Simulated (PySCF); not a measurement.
Gas-phase reaction: 3 CH4 + 3 Cl2 + C3H6 (cyclic) = 6 CH3Cl

Computed with PySCF and rigid-rotor harmonic-oscillator thermochemistry at 1 bar. Table values come from the NASA 1993 polynomials. † marks an energy on the PBE0/def2-TZVP geometry and frequencies; other levels use their own. MP2 freezes the core. 6-31G* has spherical d functions here. All species are closed-shell singlets. B3LYP is the form with VWN-RPA correlation. MP2 isn't extrapolated to the basis-set limit.

| level | ΔH°(298 K), kJ |
|---|---|
| table | -321.3 |
| B3LYP/6-31G* | -384.5 |
| MP2/def2-SVP† | [?] |
| PBE/def2-SVP | [?] |
| PBE/def2-TZVP† | -298.1 |
| ωB97X-V/def2-TZVP† | [?] |

Question: Fill in the missing entries.

Answer: 
- MP2/def2-SVP†, ΔH°(298 K), kJ: -354.0
- PBE/def2-SVP, ΔH°(298 K), kJ: -313.7
- ωB97X-V/def2-TZVP†, ΔH°(298 K), kJ: -340.3
